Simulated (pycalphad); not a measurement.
All values are pycalphad results on the COST 507 light-alloy database (1999) (1 atm), not direct measurements. The data set is of 1999 and partly superseded. Kinetics are ignored, which matters at the lower temperatures.

Molar enthalpy of Cu-0.07031Fe (wt.%) in equilibrium (SER reference):

```json
[
 {"T (°C)": "1777", "H (kJ/mol)": "64.34", "phases": "LIQUID"},
 {"T (°C)": "1697", "H (kJ/mol)": "61.82", "phases": "LIQUID"},
 {"T (°C)": "1617", "H (kJ/mol)": "59.31", "phases": "LIQUID"},
 {"T (°C)": "1537", "H (kJ/mol)": "56.80", "phases": "LIQUID"},
 {"T (°C)": "1457", "H (kJ/mol)": "54.29", "phases": "LIQUID"},
 {"T (°C)": "1377", "H (kJ/mol)": "51.78", "phases": "LIQUID"},
 {"T (°C)": "1297", "H (kJ/mol)": "49.27", "phases": "LIQUID"},
 {"T (°C)": "1217", "H (kJ/mol)": "46.76", "phases": "LIQUID"},
 {"T (°C)": "1137", "H (kJ/mol)": "44.25", "phases": "LIQUID"},
 {"T (°C)": "1097", "H (kJ/mol)": "42.99", "phases": "LIQUID"},
 {"T (°C)": "1057", "H (kJ/mol)": "28.52", "phases": "FCC_A1"},
 {"T (°C)": "1017", "H (kJ/mol)": "27.34", "phases": "FCC_A1"},
 {"T (°C)": "977", "H (kJ/mol)": "26.15", "phases": "FCC_A1"},
 {"T (°C)": "897", "H (kJ/mol)": "23.81", "phases": "FCC_A1"},
 {"T (°C)": "817", "H (kJ/mol)": "21.48", "phases": "FCC_A1"},
 {"T (°C)": "737", "H (kJ/mol)": "19.18", "phases": "FCC_A1"},
 {"T (°C)": "657", "H (kJ/mol)": "16.91", "phases": "FCC_A1"},
 {"T (°C)": "577", "H (kJ/mol)": "14.66", "phases": "FCC_A1"},
 {"T (°C)": "497", "H (kJ/mol)": "12.43", "phases": "FCC_A1 + BCC_A2"},
 {"T (°C)": "417", "H (kJ/mol)": "10.21", "phases": "FCC_A1 + BCC_A2"},
 {"T (°C)": "337", "H (kJ/mol)": "8.04", "phases": "FCC_A1 + BCC_A2"},
 {"T (°C)": "257", "H (kJ/mol)": "5.92", "phases": "FCC_A1 + BCC_A2"}
]
```

Cooling from 1097 °C to 1057 °C, across the freezing range, releases 14.5 kJ/mol, or 228 J/g. The slope is 31 J/(mol K) in the liquid and 30 J/(mol K) just below the solidus, where it includes any heat of precipitation. Liquidus 1085 °C, solidus 1085 °C. Changes were sought between steps of 40 K, so a narrower field can be missed.

FCC_A1 is fcc; BCC_A2 is bcc.
